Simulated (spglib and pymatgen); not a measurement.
**Lu2InAu2 in P4₂/mnm**

Space group P4₂/mnm (No. 136); a = 7.9244 Å, b = 7.9244 Å, c = 7.1920 Å, α = 90.00°, β = 90.00°, γ = 90.00°

```
atom  site  symmetry       x       y       z
----  ----  --------  ------  ------  ------
Lu      4f      m.2m  0.3433  0.3433  0.0000
Lu      4g      m.2m  0.3170  0.3170  0.5000
In      4d      -4..  0.0000  0.5000  0.2500
Au      8j       ..m  0.1295  0.1295  0.2247
```

In the conventional cell, repeated periodically, the Lu atom at (0.3433, 0.3433, 0.0000) of the first cell is removed; no atom relaxes.

### Question
Which space group has the crystal after this change?

### Answer
Orthorhombic, point group mm2 (order 4, from 16), Pearson symbol oS38. (No energy is implied.) Sites in one of the equivalent settings:

Space group Amm2 (No. 38); a = 7.192 Å, b = 11.207 Å, c = 11.207 Å, α = 90.00°, β = 90.00°, γ = 90.00°

```tsv
atom	site	symmetry	x	y	z
Lu	4e	m..	0.5000	0.3433	0.5000
Lu	2a	mm2	0.0000	0.0000	0.6567
Lu	2b	mm2	0.5000	0.5000	0.1830
Lu	2b	mm2	0.5000	0.5000	0.8170
Lu	4d	m..	0.0000	0.1830	0.0000
In	8f	1	0.2500	0.2500	0.2500
Au	8f	1	0.2753	0.3705	0.0000
Au	4c	.m.	0.2247	0.0000	0.1295
Au	4c	.m.	0.2247	0.0000	0.8705
```

Coordinates from mp-1105797 of the Materials Project (computed, not measured). By spglib and pymatgen, symprec 0.01 Å.
